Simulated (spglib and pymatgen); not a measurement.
```cif
data_Ge4Rh4Zr4
_chemical_formula_sum 'Zr4 Ge4 Rh4'
_space_group_name_H-M_alt 'Pnma'
_space_group_IT_number 62
_space_group_name_Hall '-P 2ac 2n'
_cell_length_a 6.63286
_cell_length_b 3.99724
_cell_length_c 7.57274
_cell_angle_alpha 90.000
_cell_angle_beta 90.000
_cell_angle_gamma 90.000
loop_
_atom_site_label
_atom_site_type_symbol
_atom_site_symmetry_multiplicity
_atom_site_Wyckoff_symbol
_atom_site_fract_x
_atom_site_fract_y
_atom_site_fract_z
_atom_site_occupancy
Zr1 Zr 4 c 0.02108 0.25000 0.19195 1
Ge1 Ge 4 c 0.23358 0.75000 0.38570 1
Rh1 Rh 4 c 0.14483 0.25000 0.56701 1
```

### Question
Decompose the zone-centre vibrations into irreducible representations and say which are IR or Raman active.

### Answer
Point group mmm, 12 atoms in the primitive cell, 36 modes. Γ = 6Ag + 3B1g + 6B2g + 3B3g + 3Au + 6B1u + 3B2u + 6B3u. Acoustic: B1u + B2u + B3u. IR active: 5B1u + 2B2u + 5B3u. Raman active: 6Ag + 3B1g + 6B2g + 3B3g. Silent: 3Au. (Labels as in phonopy's character tables, standard setting.)

Structure: Materials Project mp-1101959, relaxed with DFT. Worked out with spglib and pymatgen to 0.01 Å.
